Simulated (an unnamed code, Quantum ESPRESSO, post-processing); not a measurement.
# Work function of Y(0001), 4 layers, one monolayer of Cl on fcc sites, part 5 of 6

How much energy does it take to lift an electron out of Y(0001), 4 layers, one monolayer of Cl on fcc sites, and how far do the settings matter?

Quantum ESPRESSO 7.5; plane-wave DFT, PBE, GBRV ultrasoft pseudopotentials; geometry and cross-check by the unnamed code with PAW datasets.

So far. Step 8 (Ground state: PBE, PseudoDojo norm-conserving): The upper face goes from 4.582 eV (PBE, GBRV) to 4.591 eV, a change of +0.010 eV, a small one, from the pseudopotentials and their cutoffs. Step 9 (Self-consistent run: RPBE, GBRV ultrasoft): The upper face goes from 4.582 eV (PBE, GBRV) to 4.503 eV, a change of -0.079 eV.

**10. SCF with pw.x: PBE, SPMS norm-conserving**

Level of this step: plane-wave DFT, PBE, SPMS norm-conserving pseudopotentials (Quantum ESPRESSO 7.5).

Input file spms-pbe.in:

```
&control
  prefix = 'spms-pbe'
  outdir = './out'
  pseudo_dir = './pseudo'
  calculation = 'scf'
  tprnfor = .true.
/
&system
  ibrav = 0
  nat = 5
  ntyp = 2
  ecutwfc = 60
  ecutrho = 240
  occupations = 'smearing'
  smearing = 'mv'
  degauss = 0.02
  assume_isolated = 'esm'
  esm_bc = 'bc1'
/
&electrons
  conv_thr = 1e-07
  mixing_beta = 0.4
  electron_maxstep = 120
  mixing_mode = 'local-TF'
/
ATOMIC_SPECIES
  Y   88.9058  39_Y_11_2.1_2.4_pbe_n_v1.0.upf
  Cl  35.4500  17_Cl_7_1.9_1.9_pbe_n_v1.0.upf
CELL_PARAMETERS angstrom
  3.64999999999238 0.00000000000000 0.00000000000000
  1.82499999999619 3.16099272380660 0.00000000000000
  0.00000000000000 0.00000000000000 27.60122500000000
ATOMIC_POSITIONS crystal
  Y   0.666666666667 0.666666666667 -0.188375361490
  Y   -0.000000000000 -0.000000000000 -0.084500442890
  Y   0.666666666667 0.666666666667 0.020052949358
  Y   -0.000000000000 -0.000000000000 0.123629103872
  Cl  0.333333333333 0.333333333333 0.188375361490
K_POINTS automatic
  6 6 1 0 0 0
```

On the command line:

```sh
> OMP_NUM_THREADS=1 mpirun -n 2 pw.x -nk 2 -in spms-pbe.in > spms-pbe.out
```

The program printed:

```text
[banner, memory and clock lines left out]
Program PWSCF v.7.5 starts
[citation notice left out]

[...]
Message from routine setup:
[...]
bravais-lattice index     =            0
     lattice parameter (alat)  =       6.8975  a.u.
     unit-cell volume          =    2149.0243 (a.u.)^3
     number of atoms/cell      =            5
     number of atomic types    =            2
     number of electrons       =        51.00
     number of Kohn-Sham states=           31
     kinetic-energy cutoff     =      60.0000  Ry
     charge density cutoff     =     240.0000  Ry
     scf convergence threshold =      1.0E-07
     mixing beta               =       0.4000
     number of iterations used =            8  local-TF  mixing
     Exchange-correlation= PBE
                           (   1   4   3   4   0   0   0)

     Effective Screening Medium Method
     Boundary Conditions: Vacuum-Slab-Vacuum
     total charge in unit cell        =   0.0000
     grid points for fit at edges     =        4

[...]
PseudoPot. # 1 for Y  read from file:
     ./pseudo/39_Y_11_2.1_2.4_pbe_n_v1.0.upf
     Pseudo is Norm-conserving + core correction, Zval = 11.0
     Generated using ONCVPSP code by D. R. Hamann
     Using radial grid of 1756 points,  6 beta functions with:
                l(1) =   0
                l(2) =   0
                l(3) =   1
                l(4) =   1
                l(5) =   2
                l(6) =   2

     PseudoPot. # 2 for Cl read from file:
     ./pseudo/17_Cl_7_1.9_1.9_pbe_n_v1.0.upf
     Pseudo is Norm-conserving + core correction, Zval =  7.0
     Generated using ONCVPSP code by D. R. Hamann
     Using radial grid of 1030 points,  6 beta functions with:
                l(1) =   0
                l(2) =   0
                l(3) =   1
                l(4) =   1
                l(5) =   2
                l(6) =   2

     atomic species   valence    mass     pseudopotential
     Y                11.00    88.90580     Y ( 1.00)
     Cl                7.00    35.45000     Cl( 1.00)

      6 Sym. Ops. (no inversion) found

[...]
number of k points=     7  Marzari-Vanderbilt smearing, width (Ry)=  0.0200
[...]
Dense  grid:   134489 G-vectors     FFT dimensions: (  36,  36, 270)

     Initial potential from superposition of free atoms

     starting charge      50.9821, renormalised to      51.0000

     negative rho (up, down):  1.026E-05 0.000E+00
     Starting wfcs are   44 randomized atomic wfcs

     Self-consistent Calculation

     iteration #  1     ecut=    60.00 Ry     beta= 0.40
     Davidson diagonalization with overlap
     ethr =  1.00E-02,  avg # of iterations =  1.0

     total energy              =    -361.92375505 Ry
     estimated scf accuracy    <       0.68665384 Ry

     iteration #  2     ecut=    60.00 Ry     beta= 0.40
[...]
total energy              =    -362.02171960 Ry
     estimated scf accuracy    <       0.48582035 Ry

     iteration #  3     ecut=    60.00 Ry     beta= 0.40
[...]
total energy              =    -362.01497487 Ry
     estimated scf accuracy    <       0.18577416 Ry

     iteration #  4     ecut=    60.00 Ry     beta= 0.40
[...]
total energy              =    -362.11545147 Ry
     estimated scf accuracy    <       0.15742164 Ry

     iteration #  5     ecut=    60.00 Ry     beta= 0.40
[...]
total energy              =    -362.10511875 Ry
     estimated scf accuracy    <       0.14054571 Ry

     iteration #  6     ecut=    60.00 Ry     beta= 0.40
[...]
c_bands:  1 eigenvalues not converged
[...]
total energy              =    -362.09147661 Ry
     estimated scf accuracy    <       0.62497537 Ry

[...]
iteration # 48     ecut=    60.00 Ry     beta= 0.40
[...]
total energy              =    -362.11693741 Ry
     estimated scf accuracy    <       0.00000033 Ry

     iteration # 49     ecut=    60.00 Ry     beta= 0.40
[...]
c_bands:  1 eigenvalues not converged
[...]
total energy              =    -362.11693856 Ry
     estimated scf accuracy    <       0.00000022 Ry

     iteration # 50     ecut=    60.00 Ry     beta= 0.40
[...]
total energy              =    -362.11693147 Ry
     estimated scf accuracy    <       0.00000010 Ry

     iteration # 51     ecut=    60.00 Ry     beta= 0.40
[...]
End of self-consistent calculation

          k = 0.0000 0.0000 0.0000 ( 17007 PWs)   bands (ev):

   -47.1339 -46.9596 -46.5943 -46.5168 -27.2016 -27.0919 -26.8961 -26.8961
   -26.7646 -26.7646 -26.6722 -26.3938 -26.3938 -26.3880 -26.3268 -26.3268
   -20.5074  -9.5025  -8.2381  -7.9459  -7.9459  -7.3716  -6.3091  -5.0597
    -3.8064  -3.2386  -2.8012  -2.3767  -2.3753  -2.2647  -2.2641

          k = 0.0000 0.1925 0.0000 ( 16919 PWs)   bands (ev):

   -47.1254 -46.9505 -46.5851 -46.5092 -27.1837 -27.0628 -26.9905 -26.9175
   -26.8771 -26.7877 -26.6562 -26.4931 -26.4176 -26.4101 -26.3783 -26.3451
   -20.4342  -9.2788  -8.5474  -8.0391  -7.6936  -6.8667  -5.8280  -4.8029
    -3.8272  -3.6354  -3.0800  -3.0328  -2.7817  -2.3761  -2.1630

[...]
the Fermi energy is    -3.9471 ev

!    total energy              =    -362.11691983 Ry
     estimated scf accuracy    <       0.00000009 Ry
     smearing contrib. (-TS)   =      -0.00383997 Ry
     internal energy E=F+TS    =    -362.11307986 Ry

     The total energy is F=E-TS. E is the sum of the following terms:
     one-electron contribution =    6268.30487570 Ry
     hartree contribution      =   -3144.76006963 Ry
     xc contribution           =     -73.01299279 Ry
     ewald contribution        =   -3412.64489314 Ry

     convergence has been achieved in  51 iterations

     Forces acting on atoms (cartesian axes, Ry/au):

     atom    1 type  1   force =     0.00000000    0.00000000    0.00655577
     atom    2 type  1   force =     0.00000000    0.00000000   -0.00549179
     atom    3 type  1   force =     0.00000000    0.00000000   -0.00011098
     atom    4 type  1   force =     0.00000000    0.00000000   -0.00188645
     atom    5 type  2   force =     0.00000000    0.00000000    0.00078566

     Total force =     0.008794     Total SCF correction =     0.000910
     SCF correction compared to forces is large: reduce conv_thr to get better values

[...]
```

Numbers from this step:

```
free energy                                                    : -4926.8517 eV
Fermi energy                                                   : -3.947 eV
vacuum line at the lower end of the cell, over the Fermi level : 3.298 eV
vacuum line at the upper end of the cell, over the Fermi level : 4.597 eV
```

The potential energy, planar mean oscillates, so the rows of the table below give means over windows of 2.86 Å about each position, cut where the curve ends. Its maxima inside the range that stand out by 2 % of the span (Å: eV): -3.8: 0.957, -0.9: 0.759, 1.9: 0.954, 4.5: -3.27. Its minima: -5.2: -13.5, -2.4: -13.0, 0.5: -13.0, 3.5: -13.4, 5.1: -6.47.

Electrostatic potential energy of an electron; zero at the Fermi level. The potential energy, planar mean by z; means over each step:

```tsv
z (Å)	potential energy, planar mean (eV)
-12.37	3.30
-9.51	3.27
-6.65	-1.62
-3.79	-5.25
-0.93	-5.22
1.93	-5.24
4.79	-5.16
7.65	4.47
10.51	4.60
13.37	4.60
```

The upper face goes from 4.582 eV (PBE, GBRV) to 4.597 eV, a change of +0.015 eV, a small one, from the pseudopotentials and their cutoffs.

**11. Ground state: no dipole correction**

What happens without any correction? The same slab is run as a plain periodic cell.

Level of this step: plane-wave DFT, PBE, GBRV ultrasoft pseudopotentials (Quantum ESPRESSO 7.5).

Input file nodip.in:

```
&control
  prefix = 'nodip'
  outdir = './out'
  pseudo_dir = './pseudo'
  calculation = 'scf'
  tprnfor = .true.
/
&system
  ibrav = 0
  nat = 5
  ntyp = 2
  ecutwfc = 40
  ecutrho = 200
  occupations = 'smearing'
  smearing = 'mv'
  degauss = 0.02
/
&electrons
  conv_thr = 1e-07
  mixing_beta = 0.4
  electron_maxstep = 120
  mixing_mode = 'local-TF'
/
ATOMIC_SPECIES
  Y   88.9058  y_pbe_v1.4.uspp.F.UPF
  Cl  35.4500  cl_pbe_v1.4.uspp.F.UPF
CELL_PARAMETERS angstrom
  3.64999999999238 0.00000000000000 0.00000000000000
  1.82499999999619 3.16099272380660 0.00000000000000
  0.00000000000000 0.00000000000000 27.60122500000000
ATOMIC_POSITIONS crystal
  Y   0.666666666667 0.666666666667 0.300711290900
  Y   -0.000000000000 -0.000000000000 0.404586209500
  Y   0.666666666667 0.666666666667 0.509139601748
  Y   -0.000000000000 -0.000000000000 0.612715756262
  Cl  0.333333333333 0.333333333333 0.677462013879
K_POINTS automatic
  6 6 1 0 0 0
```

On the command line:

```sh
> OMP_NUM_THREADS=1 mpirun -n 2 pw.x -nk 2 -in nodip.in > nodip.out
```

The program printed:

```text
[banner, memory and clock lines left out]
Program PWSCF v.7.5 starts
[citation notice left out]

[...]
Message from routine setup:
[...]
bravais-lattice index     =            0
     lattice parameter (alat)  =       6.8975  a.u.
     unit-cell volume          =    2149.0243 (a.u.)^3
     number of atoms/cell      =            5
     number of atomic types    =            2
     number of electrons       =        51.00
     number of Kohn-Sham states=           31
     kinetic-energy cutoff     =      40.0000  Ry
     charge density cutoff     =     200.0000  Ry
     scf convergence threshold =      1.0E-07
     mixing beta               =       0.4000
     number of iterations used =            8  local-TF  mixing
     Exchange-correlation=  SLA  PW   PBX  PBC
                           (   1   4   3   4   0   0   0)

[...]
PseudoPot. # 1 for Y  read from file:
     ./pseudo/y_pbe_v1.4.uspp.F.UPF
     Pseudo is Ultrasoft + core correction, Zval = 11.0
     Generated by new atomic code, or converted to UPF format
     Using radial grid of  885 points,  6 beta functions with:
                l(1) =   0
                l(2) =   0
                l(3) =   1
                l(4) =   1
                l(5) =   2
                l(6) =   2
     Q(r) pseudized with  8 coefficients,  rinner =    1.200   1.200   1.200
                                                       1.200   1.200

     PseudoPot. # 2 for Cl read from file:
     ./pseudo/cl_pbe_v1.4.uspp.F.UPF
     Pseudo is Ultrasoft + core correction, Zval =  7.0
     Generated by new atomic code, or converted to UPF format
     Using radial grid of  909 points,  6 beta functions with:
                l(1) =   0
                l(2) =   0
                l(3) =   1
                l(4) =   1
                l(5) =   2
                l(6) =   2
     Q(r) pseudized with  8 coefficients,  rinner =    1.300   1.300   1.300
                                                       1.300   1.300

     atomic species   valence    mass     pseudopotential
     Y                11.00    88.90580     Y ( 1.00)
     Cl                7.00    35.45000     Cl( 1.00)

      6 Sym. Ops. (no inversion) found

[...]
number of k points=     7  Marzari-Vanderbilt smearing, width (Ry)=  0.0200
[...]
Dense  grid:   102583 G-vectors     FFT dimensions: (  32,  32, 240)

     Smooth grid:    73219 G-vectors     FFT dimensions: (  27,  27, 216)

     Initial potential from superposition of free atoms

     starting charge      50.9821, renormalised to      51.0000

     negative rho (up, down):  1.518E-02 0.000E+00
     Starting wfcs are   56 randomized atomic wfcs

     Self-consistent Calculation

     iteration #  1     ecut=    40.00 Ry     beta= 0.40
     Davidson diagonalization with overlap
     ethr =  1.00E-02,  avg # of iterations =  2.0

     negative rho (up, down):  1.526E-02 0.000E+00

     total energy              =    -404.74629427 Ry
     estimated scf accuracy    <       1.35252241 Ry

     iteration #  2     ecut=    40.00 Ry     beta= 0.40
[...]
negative rho (up, down):  1.557E-02 0.000E+00

[...]
total energy              =    -404.70278240 Ry
     estimated scf accuracy    <       0.62978104 Ry

     iteration #  3     ecut=    40.00 Ry     beta= 0.40
[...]
negative rho (up, down):  1.517E-02 0.000E+00

[...]
total energy              =    -404.71932007 Ry
     estimated scf accuracy    <       0.06033470 Ry

     iteration #  4     ecut=    40.00 Ry     beta= 0.40
[...]
negative rho (up, down):  1.486E-02 0.000E+00

[...]
total energy              =    -404.72581464 Ry
     estimated scf accuracy    <       0.03142009 Ry

     iteration #  5     ecut=    40.00 Ry     beta= 0.40
[...]
negative rho (up, down):  1.451E-02 0.000E+00

[...]
total energy              =    -404.72334956 Ry
     estimated scf accuracy    <       0.03459983 Ry

     iteration #  6     ecut=    40.00 Ry     beta= 0.40
[...]
negative rho (up, down):  1.418E-02 0.000E+00

[...]
total energy              =    -404.72302400 Ry
     estimated scf accuracy    <       0.01925442 Ry

[...]
iteration # 18     ecut=    40.00 Ry     beta= 0.40
[...]
negative rho (up, down):  1.489E-02 0.000E+00

[...]
total energy              =    -404.72222748 Ry
     estimated scf accuracy    <       0.00000516 Ry

     iteration # 19     ecut=    40.00 Ry     beta= 0.40
[...]
negative rho (up, down):  1.491E-02 0.000E+00

[...]
total energy              =    -404.72222837 Ry
     estimated scf accuracy    <       0.00000110 Ry

     iteration # 20     ecut=    40.00 Ry     beta= 0.40
[...]
negative rho (up, down):  1.492E-02 0.000E+00

[...]
total energy              =    -404.72222836 Ry
     estimated scf accuracy    <       0.00000035 Ry

     iteration # 21     ecut=    40.00 Ry     beta= 0.40
[...]
negative rho (up, down):  1.491E-02 0.000E+00

[...]
End of self-consistent calculation

          k = 0.0000 0.0000 0.0000 (  9063 PWs)   bands (ev):

   -40.7761 -40.6067 -40.2399 -40.1620 -20.8535 -20.7449 -20.5455 -20.5455
   -20.4139 -20.4139 -20.3223 -20.0434 -20.0434 -20.0380 -19.9761 -19.9761
   -14.1880  -3.1799  -1.8872  -1.6258  -1.6258  -1.0215   0.0414   1.2829
     2.5694   3.1089   3.5467   3.9541   3.9541   4.0762   4.0762

          k = 0.0000 0.1925 0.0000 (  9124 PWs)   bands (ev):

   -40.7676 -40.5976 -40.2307 -40.1545 -20.8356 -20.7156 -20.6400 -20.5670
   -20.5265 -20.4370 -20.3061 -20.1428 -20.0673 -20.0596 -20.0281 -19.9944
   -14.1148  -2.9584  -2.2260  -1.7192  -1.3427  -0.5163   0.5224   1.5434
     2.5359   2.7149   3.2692   3.3158   3.5696   3.9708   4.1707

[...]
the Fermi energy is     2.4045 ev

!    total energy              =    -404.72222845 Ry
     estimated scf accuracy    <       0.00000009 Ry
     smearing contrib. (-TS)   =      -0.00382493 Ry
     internal energy E=F+TS    =    -404.71840352 Ry

     The total energy is F=E-TS. E is the sum of the following terms:
     one-electron contribution =   -2089.12668691 Ry
     hartree contribution      =    1045.93139260 Ry
     xc contribution           =    -118.76547600 Ry
     ewald contribution        =     757.24236678 Ry

     convergence has been achieved in  21 iterations

     negative rho (up, down):  1.491E-02 0.000E+00

     Forces acting on atoms (cartesian axes, Ry/au):

     atom    1 type  1   force =     0.00000000    0.00000000    0.00663909
     atom    2 type  1   force =     0.00000000    0.00000000   -0.00549521
     atom    3 type  1   force =     0.00000000    0.00000000    0.00007718
     atom    4 type  1   force =     0.00000000    0.00000000   -0.00209573
     atom    5 type  2   force =     0.00000000    0.00000000    0.00087466

     Total force =     0.008913     Total SCF correction =     0.000624

[...]
```

**12. Electrostatic potential**

Input file nodip.pot.in:

```
&inputpp
  prefix = 'nodip'
  outdir = './out'
  filplot = 'nodip.pot.dat'
  plot_num = 11
/
```

On the command line:

```sh
> OMP_NUM_THREADS=1 mpirun -n 2 pp.x -in nodip.pot.in > nodip.pot.out
```

The potential energy, planar mean oscillates, so the rows of the table below give means over windows of 2.88 Å about each position, cut where the curve ends. Its maxima inside the range that stand out by 2 % of the span (Å: eV): 9.8: 0.944, 12.7: 0.756, 15.5: 0.959, 17.9: -3.30, 20.8: 4.42. Its minima: 8.3: -20.4, 11.2: -20.0, 14.0: -20.0, 16.9: -20.4, 18.6: -11.9.

Electrostatic potential energy of an electron; zero at the Fermi level. The potential energy, planar mean by z; means over each step:

```tsv
z (Å)	potential energy, planar mean (eV)
1.44	3.68
4.32	3.37
7.20	-5.30
10.08	-7.35
12.96	-7.34
15.84	-7.46
18.72	-4.31
21.60	4.35
24.48	4.11
27.36	3.90
```

The vacuum now slopes by 94 meV/Å: the images' field stands in it, and it also polarises the slab.

**13. All levels side by side**

All levels:

```tsv
level	upper face (eV)	lower face (eV)	dipole (e Å)	CPU time (s)
QE PBE GBRV, sawtooth	4.588	3.301	-0.08195	-
QE PBE GBRV, ESM bc1	4.582	3.305	-	-
QE PBE PseudoDojo norm-conserving, ESM bc1	4.591	3.298	-	-
QE RPBE GBRV ultrasoft, ESM bc1	4.503	3.191	-	-
QE PBE SPMS norm-conserving, ESM bc1	4.597	3.298	-	-
QE PBE GBRV, periodic uncorrected (sloping vacuum, so no single level)	4.107	3.573	-	-
unnamed-code PBE PAW, sawtooth (time of the whole relaxation)	4.614	3.362	-0.07986	21.95
```

The times are CPU seconds on a shared host.

[end of part 5 of 6]

[Logs are printed without paths, hosts, clocks, repeated set-up lines and the standing remarks that a program may print on its own settings, such as how far it seeks lower states.]

[Hosts, paths, dates, database ids (printed as entryN), source tags and the programs' standing remarks are cut or masked in the printed files.]

[Maps of the electrostatic potential energy from the unnamed code leave out the sawtooth potential of an applied field or a dipole correction, so their vacuum need not be flat; planar profiles and work functions include it.]
